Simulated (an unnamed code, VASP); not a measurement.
# Ni (Nickel) in two plane-wave programs, part 2 of 2

Wanted: the spread between two codes on one cell, functional and k mesh.

VASP 6.6.1 and the unnamed code.

So far. Step 3 (unnamed code: single point, PBE): The run ends at a pressure of -1.69 GPa.

## (5) VASP: band structure, PBE

Level of this step: PBE, spin-polarised from a ferromagnetic start (one magnetic atom a cell); plane waves and PAW (Ni) (VASP).

With cell and atoms fixed, the geometry can't cause a difference; cores, projectors, grids and the points listed under the comparison can. The cell compared in this pair holds 11.81 Å³, against 10.94 Å³ for the pair before.

Contents of INCAR:

```
SYSTEM = Ni
PREC = Accurate
ENCUT = 400
EDIFF = 1E-06
NELM = 100
ISMEAR = -1
SIGMA = 0.05
LREAL = .FALSE.
ALGO = Normal
GGA = PE
NBANDS = 17
ISPIN = 2
MAGMOM = 1
LASPH = .TRUE.
LMAXMIX = 4
LORBIT = 11
LWAVE = .FALSE.
LCHARG = .FALSE.
KPAR = 2
```

Contents of POSCAR:

```
Ni
1.0
    0.0000000000      1.8077198818      1.8077198818
    1.8077198818      0.0000000000      1.8077198818
    1.8077198818      1.8077198818      0.0000000000
Ni
1
Direct
    0.0000000000      0.0000000000      0.0000000000
```

Contents of KPOINTS:

```
Automatic mesh
0
Gamma
19 19 19
0 0 0
```

Contents of KPOINTS_OPT:

```
Line mode
16
Line-mode
Reciprocal
  0.00000000   0.00000000   0.00000000 GAMMA
  0.50000000   0.00000000   0.50000000 X

  0.50000000   0.00000000   0.50000000 X
  0.50000000   0.25000000   0.75000000 W

  0.50000000   0.25000000   0.75000000 W
  0.37500000   0.37500000   0.75000000 K

  0.37500000   0.37500000   0.75000000 K
  0.00000000   0.00000000   0.00000000 GAMMA

  0.00000000   0.00000000   0.00000000 GAMMA
  0.50000000   0.50000000   0.50000000 L

  0.50000000   0.50000000   0.50000000 L
  0.62500000   0.25000000   0.62500000 U

  0.62500000   0.25000000   0.62500000 U
  0.50000000   0.25000000   0.75000000 W

  0.50000000   0.25000000   0.75000000 W
  0.50000000   0.50000000   0.50000000 L

  0.50000000   0.50000000   0.50000000 L
  0.37500000   0.37500000   0.75000000 K

  0.62500000   0.25000000   0.62500000 U
  0.50000000   0.00000000   0.50000000 X
```

PAW data sets: Ni (PBE family, release 64).

Run with:

```sh
$ mpirun -np 2 vasp_std
```

Numbers of over 12 decimals in the logs are rounded to 6 here.

Log:

```text
[banner, memory and clock lines left out]
running    2 mpi-ranks, on    1 nodes
[...]
LDA part: xc-table for (Slater+PW92), standard interpolation
 POSCAR, INCAR and KPOINTS ok, starting setup
[...]
entering main loop
       N       E                     dE             d eps       ncg     rms          rms(c)
DAV:   1     0.301508584710E+02    0.30151E+02   -0.33482E+03 16239   0.606E+02
DAV:   2    -0.512940988920E+01   -0.35280E+02   -0.32580E+02 17138   0.130E+02
DAV:   3    -0.644782181600E+01   -0.13184E+01   -0.13046E+01 18206   0.257E+01
DAV:   4    -0.645393511303E+01   -0.61133E-02   -0.61118E-02 18469   0.162E+00
[...]
DAV:  10    -0.543749188801E+01    0.55010E-03   -0.75079E-04 25013   0.149E-01    0.400E-02
DAV:  11    -0.543747507972E+01    0.16808E-04   -0.62995E-05 22126   0.515E-02    0.305E-02
DAV:  12    -0.543747574421E+01   -0.66449E-06   -0.16151E-06 14912   0.845E-03
   1 F= -.54374757E+01 E0= -.54297356E+01  d E =-.154802E-01  mag=     0.6665
 Start KPOINTS_OPT (optional k-point list driver)
k-point batch [1-160\160]
       N       E                     dE             ncg
DAV:   1     0.171954524413E+05   -0.50506E+05    11643
DAV:   2     0.111016749751E+05   -0.60938E+04    11970
DAV:   3     0.108688469556E+05   -0.23283E+03    13909
DAV:   4     0.108679349633E+05   -0.91199E+00    13611
DAV:   5     0.108679308099E+05   -0.41534E-02    13996
DAV:   6     0.108679307770E+05   -0.32863E-04    13288
DAV:   7     0.108679307766E+05   -0.40924E-06    11270
```

Parts of OUTCAR (step 5):

```text
  Total       -0.9925635     -0.9925635     -0.9925635      0.0000000      0.0000000      0.0000000
  in kB     -134.6001322   -134.6001322   -134.6001322      0.0000000      0.0000000      0.0000000
  external PRESSURE =    -134.6001322 kB  Pullay stress =       0.0000000 kB

 POSITION                                       TOTAL-FORCE (eV/Angst)
 -----------------------------------------------------------------------------------
      0.00000      0.00000      0.00000         0.000000      0.000000     -0.000000
 -----------------------------------------------------------------------------------
    total drift:                                0.000000     -0.000000      0.000000

  FREE ENERGIE OF THE ION-ELECTRON SYSTEM (eV)
  ---------------------------------------------------
  free  energy   TOTEN  =        -5.4374757442 eV

  energy  without entropy=       -5.4219954979  energy(sigma->0) =       -5.42973562

 magnetization (x)
# of ion       s       p       d       tot
------------------------------------------
    1       -0.006  -0.025   0.717   0.686

[... 3 further parts left out ...]
[key lines of the parts left out:]
E-fermi :   8.2710
```

The run ends at a pressure of -13.46 GPa.

## (6) the unnamed code: band structure, PBE

The same cell, functional, mesh and smearing now go to the unnamed code, which takes its cutoff from its data sets.

The cell is taken from a series of VASP runs on this material, whose earlier steps may have relaxed, scaled or displaced it; both programs get it as it stands.

Contents of input.yaml:

```yaml
crystal:
  lattice:
    - [0.0, 1.8077198818, 1.8077198818]
    - [1.8077198818, 0.0, 1.8077198818]
    - [1.8077198818, 1.8077198818, 0.0]
  atoms:
    - { symbol: Ni, position: [0.0, 0.0, 0.0], spin: 1.0 }
hamiltonian:
  xc: pbe
  pseudopotentials: { kind: paw }
magnetization:
  spin_polarized: true
kpoints:
  mp_grid: { grid: [19, 19, 19] }
  band_path:
    path:
      - [0.0, 0.0, 0.0]
      - [0.16667, 0.0, 0.16667]
      - [0.33333, 0.0, 0.33333]
      - [0.5, 0.0, 0.5]
      - [0.5, 0.08333, 0.58333]
      - [0.5, 0.18333, 0.68333]
      - [0.5, 0.25, 0.75]
      - [0.45, 0.3, 0.75]
      - [0.40833, 0.34167, 0.75]
      - [0.35, 0.35, 0.7]
      - [0.225, 0.225, 0.45]
      - [0.075, 0.075, 0.15]
      - [0.03333, 0.03333, 0.03333]
      - [0.23333, 0.23333, 0.23333]
      - [0.4, 0.4, 0.4]
      - [0.51667, 0.46667, 0.51667]
      - [0.55833, 0.38333, 0.55833]
      - [0.60833, 0.28333, 0.60833]
      - [0.60833, 0.25, 0.64167]
      - [0.55833, 0.25, 0.69167]
      - [0.51667, 0.25, 0.73333]
      - [0.5, 0.3, 0.7]
      - [0.5, 0.38333, 0.61667]
      - [0.5, 0.48333, 0.51667]
      - [0.475, 0.475, 0.55]
      - [0.425, 0.425, 0.65]
      - [0.38333, 0.38333, 0.73333]
      - [0.59167, 0.18333, 0.59167]
      - [0.55, 0.1, 0.55]
      - [0.5, 0.0, 0.5]
    npoints: 1
scf:
  occupations: { method: fermi_dirac, width: 0.05 }
  n_extra_bands: 8
output:
  forces: true
  stress: true
  eigenvalues: true
  write_density: true
  write_potential: true
  elf: true
  volumetric_format: npy
```

Run with:

```sh
$ dft run input.yaml --threads 2 --pin off --max-ram 4608MiB --backend cpu --events-out ev --progress --plain --runs-dir out
```

Log:

```text
[...]
Crystal: 1 atoms, lattice volume = 11.815 Å³
Basis set: ecut = 420 eV, 259 PW (Γ), exchange–correlation on 36×36×36 points (8 copies of the dense FFT grid, shifted against one another)
Bands: 17, of which v1, the nominal top of the filled ones, is band 9 counted from 1 (8 counted from 0)
Symmetry: 48 space group operations
[...]
k-point 1 ↑: bands = [... 5 lower, 14.0542, 14.1005, 14.1005, 15.1387, 15.1387, 38.7921, 41.1063, 42.1831, ... 4 higher]
  k-point 2 ↑: bands = [... 5 lower, 13.9870, 14.1589, 14.1589, 15.1180, 15.1180, 36.9766, 40.1752, 41.5938, ... 4 higher]
  k-point 219 ↓: bands = [... 5 lower, 14.0648, 14.2961, 15.7149, 16.7443, 23.4467, 23.6790, 26.0449, 27.0350, ... 4 higher]
[key lines of the parts left out:]
SCF converged after 12 iterations
Magnetization: 0.6815 μB (9.3408 up, 8.6592 down)
Free energy (F): -5839.686579 eV
Fermi energy:    16.390501 eV
P = ⅓ Tr σ = -13.0809 GPa (-130.809 kbar)
```

Run time: 10 s. Hardware: 2 threads of Arm Neoverse N1, shared host; peak memory 0.33 GiB; 19 s of CPU time.

## (7) Side by side

Both answers:

```
          quantity  unnamed   VASP  difference
    pressure (GPa)  -13.08  -13.46       +0.38
 total moment (μB)    0.68    0.67       +0.02
moment on Ni1 (μB)    0.72    0.69       +0.04
```

## (8) Further runs

Further runs change the set-up of one program: the unnamed code's method, potentials or start, or VASP's data sets, cutoff or form of LDA. The table gives the unnamed code less VASP for each quantity, since a change that brings one quantity closer may part another.

```csv
run,pressure (GPa),total moment (μB)
as above,0.38,0.015
The unnamed code's all-electron LAPW method,0.37,0.016
```

The further unnamed-code run took 54 s on 2 threads of Arm Neoverse N1, shared host.

## (9) Results

| Quantity | Value |
| --- | --- |
| difference in total moment (single point, PBE) | 0.0049 μB |
| difference in pressure (single point, PBE) | 0.60 GPa |
| difference in total moment (band structure, PBE) | 0.015 μB |

**Reading.** The difference in pressure is 0.60 GPa (single point, PBE), within the 1 GPa picked in this series as the mark of a large difference. For band structure, PBE, no further run moves any of the tabulated differences by more than a quarter of its size. How closely two codes agree says nothing of how well the functional describes the real material.

[Lines on the potential files, build, host, timing and source positions are cut from VASP's logs without a mark.]

[Logs are printed without paths, hosts, clocks, repeated set-up lines and the standing remarks that a program may print on its own settings, such as how far it seeks lower states.]

[Hosts, paths, dates, database ids (printed as entryN), source tags and the programs' standing remarks are cut or masked in the printed files.]
